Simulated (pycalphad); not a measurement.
All values are pycalphad results on the COST 507 light-alloy database (1999) (1 atm), not direct measurements. These are 1990s assessments: newer ones move some temperatures and phases. Amounts are mole fractions of atoms.

Problem. Give the equilibrium state of Mg-1.534Cu-29.21Al (wt.%) at 630 K.

Solution. ALMG_GAMMA, fraction 0.511, with no Cu, 43.2 Al wt.%; hcp, fraction 0.424, with <0.01 Cu, 8.9 Al wt.%; TAU, fraction 0.065, with 20.3 Cu, 44.8 Al wt.%.

Problem. Give the equilibrium state of Mg-1.534Cu-29.21Al (wt.%) at 730 K.

Solution. liquid, fraction 0.948, with 1.6 Cu, 30.2 Al wt.%; hcp, fraction 0.052, with <0.01 Cu, 10.6 Al wt.%.

Database names, with the compositions (at.%) that they take in these runs: ALMG_GAMMA: Mg 59 Al 40; TAU: Al 48-50 Mg 40-43 Cu 9. An entry "none" or "no" means that the model of the phase leaves that element out.
